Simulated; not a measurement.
Bond stretch in AlN, triplet.

- CASSCF(8,8)/def2-SVP

The active space was taken from AVAS on the full valence shells. The lowest solution found at each distance is kept, so the active orbitals can change their character along the curve. Natural occupation numbers of the active orbitals:

```
R / Å                              occupations
-----  ---------------------------------------
1.87   2.00 1.98 1.88 1.00 1.00 0.06 0.06 0.02
1.90   2.00 1.98 1.88 1.00 1.00 0.06 0.06 0.03
1.96   2.00 1.97 1.88 1.00 1.00 0.06 0.06 0.03
2.06   2.00 1.97 1.88 1.00 1.00 0.06 0.06 0.04
2.24   2.00 1.95 1.88 1.00 1.00 0.06 0.06 0.05
2.38   2.00 1.93 1.88 1.00 1.00 0.08 0.06 0.06
2.67   2.00 1.91 1.81 1.00 1.00 0.17 0.05 0.05
2.99   2.00 1.91 1.63 1.00 1.00 0.36 0.05 0.05
3.17   2.00 1.91 1.53 1.00 1.00 0.47 0.05 0.05
3.61   2.00 1.91 1.32 1.00 1.00 0.68 0.04 0.04
```

The scan ran from 1.44 to 7.23 Å; beyond the distances shown full CI changes its symmetry label.
